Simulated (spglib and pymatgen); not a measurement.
## Sm$_{3}$Bi(Ru$_{2}$O$_{7}$)$_{2}$ structure problem

```
Sm3Bi(Ru2O7)2
1.0
    3.67683     2.12282     5.96639
   -3.67683     2.12282     5.96639
    0.00000    -4.24564     5.96639
Sm Bi Ru O
3 1 4 14
Direct
  0.50000   0.00000   0.00000
  0.00000   0.50000   0.00000
  0.00000   0.00000   0.50000
  0.00000   0.00000   0.00000
  0.50000   0.50000   0.50000
  0.00000   0.50000   0.50000
  0.50000   0.00000   0.50000
  0.50000   0.50000   0.00000
  0.12714   0.12714   0.12714
  0.87286   0.87286   0.87286
  0.41809   0.41809   0.83135
  0.58191   0.58191   0.16865
  0.83135   0.41809   0.41809
  0.16865   0.58191   0.58191
  0.41809   0.83135   0.41809
  0.58191   0.16865   0.58191
  0.82998   0.82998   0.41915
  0.17002   0.17002   0.58085
  0.41915   0.82998   0.82998
  0.58085   0.17002   0.17002
  0.82998   0.41915   0.82998
  0.17002   0.58085   0.17002
```

Task: Give the reciprocal lattice vectors (with 2π) and the volume of the Brillouin zone.

Result: rows in 1/Å:
```
 0.8544   0.4933   0.3510
-0.8544   0.4933   0.3510
 0.0000  -0.9866   0.3510
```

Zone volume 0.8877 Å⁻³.

Task: Reduce the Γ-centred 6×6×6 Monkhorst–Pack mesh by symmetry and time reversal: how many points are left?

Result: 32 of 216.

The structure is the DFT-relaxed one (GGA, GGA+U or r2SCAN) of Materials Project entry mp-1219209. By spglib and pymatgen, symprec 0.01 Å.
